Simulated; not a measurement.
The volume per atom in a series of structures.

Cell A: GeAs (C2/m), 12 atoms in the cell; this is a cell whose start was taken from, or built on, an entry of a structure database, and that this text hasn't matched to a measured one, k-point mesh 10×10×4 on the run's own vectors.
```
CELL_PARAMETERS angstrom
      0.00000    -3.83046     0.00000
     -7.61000     1.91523    -0.37705
      1.95042     0.00000    -9.20594
ATOMIC_POSITIONS crystal
  Ge 0.25191 0.50383 0.21578
  Ge 0.74809 0.49617 0.78422
  Ge 0.37412 0.74823 0.07337
  Ge 0.62588 0.25177 0.92663
  Ge 0.93080 0.86161 0.41112
  Ge 0.06920 0.13839 0.58888
  As 0.64761 0.29521 0.19267
  As 0.35239 0.70479 0.80733
  As 0.97109 0.94218 0.16373
  As 0.02891 0.05782 0.83627
  As 0.33634 0.67267 0.46223
  As 0.66366 0.32733 0.53777
```

Cell B: GeAs (I4mm), 2 atoms in the cell; this is a cell whose start was taken from, or built on, an entry of a structure database, and that this text hasn't matched to a measured one, k-point mesh 12×12×12 on the run's own vectors.
```yaml
crystal:
  lattice:
    - [3.69418, 0.00000, 0.00000]
    - [0.00000, 3.69418, 0.00000]
    - [-1.84709, -1.84709, 2.92943]
  atoms:
    - { symbol: Ge, position: [0.99375, 0.99375, 0.98751] }
    - { symbol: As, position: [0.42025, 0.42025, 0.84049] }
```

Computed with an electronic-structure code (plane waves, PAW), the program's default PAW set. Each column's cells are at rest at that level. No structure search was made; lower ones may exist. The meshes named are those of the closing points.

Values (Å³):

```csv
cell,PBE+D3(BJ)
A,22.60
B,19.99
```

With PBE+D3(BJ) the value of A exceeds that of B by 2.61 Å³.

The program is a quantum-chemistry and plane-wave code.
